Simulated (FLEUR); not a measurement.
A self-consistent single point of ZnO (P6_3mc, 4 atoms in the cell) with FLEUR.

Method of the run: LDA (Perdew-Zunger), all-electron FLAPW (FLEUR), scalar-relativistic valence in FLEUR.

```
CELL_PARAMETERS angstrom
      3.16451     0.00000     0.00000
     -1.58225     2.74055     0.00000
      0.00000     0.00000     5.10456
ATOMIC_POSITIONS crystal
  Zn 0.66667 0.33333 0.50059
  Zn 0.33333 0.66667 0.00059
  O  0.66667 0.33333 0.87972
  O  0.33333 0.66667 0.37972
```

Reference input (self-consistent single point, DFT, PBE, all-electron FLAPW (FLEUR), scalar-relativistic valence): Kmax = 4.7 1/bohr; GmaxXC = 18.8 1/bohr; xcFunctional = pbe; jspins = 1; l_soc = F; mode = hist; fermiSmearingEnergy = 0.0001 Htr; mesh (inpgen div1-3) = 10 10 5; inpgen gamma flag = true; Gmax = 18.8 1/bohr; numbands = 0; maxIterBroyd = 25. This run's input differs from it in these lines:

```diff
@@ -16,2 +16,3 @@
 &comp jspins=1 /
+&exco xctyp='pz' /
 &kpt div1=10 div2=10 div3=5 gamma=t /
@@ -28,3 +29,3 @@
       <coreElectrons ctail="T" frcor="F" kcrel="0" coretail_lmax="0"/>
-      <xcFunctional name="pbe" relativisticCorrections="F"/>
+      <xcFunctional name="pz" relativisticCorrections="F"/>
       <magnetism jspins="1"/>
```

Output, abridged:

```
 Iteration:     1   Distance:      23.20533546 me/bohr^3
 Iteration:     2   Distance:      19.89711714 me/bohr^3
 Iteration:     3   Distance:       9.49746471 me/bohr^3
 Iteration:     4   Distance:       6.14181173 me/bohr^3
 Iteration:     5   Distance:       4.01886515 me/bohr^3
   [... 6 lines left out ...]
 Iteration:    12   Distance:       0.00023567 me/bohr^3
 Iteration:    13   Distance:       0.00019711 me/bohr^3
 Iteration:    14   Distance:       0.00007578 me/bohr^3
 Iteration:    15   Distance:       0.00000875 me/bohr^3
 Reset of history
 Run finished successfully
 Stop message:
   Structural relaxation: new displacements generated

[file out, last iteration]
             iter=     16
[...]
          total density-effective poten   -5.9237642527E+03
          total charge density-energy d   -1.5415576512E+02
 Updated energy parameters for spin:           1
[...]
 fermi energy and band-weighting factors:

[...]
FERMIE:
          first approx. to ef    (T=0)  :   0.204843 htr   (energy of the highest occ. eigenvalue)
          number of occ. states  (T=0)  :        756
          first approx. to seigv (T=0)  :  -0.157192 htr
          sum of weights of occ. states :  18.000000
          sum of semicore charge        :   0.000000 e
FERHIS:  Fermi-Energy by histogram:
          bandgap                     :   0.031544 htr
   [... lines left out ...]
          charge neutrality (T=0)     :   0.000000    (zero if the highest occ. eigenvalue is "entirely" occupied)
 Direct bandgap for spin            1 :    3.1543771691912970E-002  Htr
 ---->    free energy=                     -3736.5447622966 htr
   [... lines left out ...]
      extrapolation for T->0
 ---->    total electron energy=           -3736.5447622966 htr
 ***** TOTAL FORCES ON ATOMS *****
 TOTAL FORCE FOR ATOM TYPE=  1  X= -2.990   Y=  1.726   Z= -4.817
                       FX_TOT= 0.000000 FY_TOT= 0.000000 FZ_TOT= 0.000111
 TOTAL FORCE FOR ATOM TYPE=  2  X= -2.990   Y=  1.726   Z= -1.160
                       FX_TOT= 0.000000 FY_TOT= 0.000000 FZ_TOT=-0.000042
```

The run converged in 15 iterations. FLEUR gives forces in its relaxation mode, with a further iteration, so its stop message speaks of a relaxation. 

The starting cell comes from a database of computed structures (which also holds hypothetical and non-ambient phases and stackings), without a prior relaxation at this level. Its lattice was rescaled by a random factor within 2.5 % of one. Values depend on the basis (sphere radii, cutoffs, local orbitals), which need not be converged.

These are the values that this program gave, and no reference: the default basis lacks the next d shell.

Cost on one core of a shared machine: roughly 80 s.
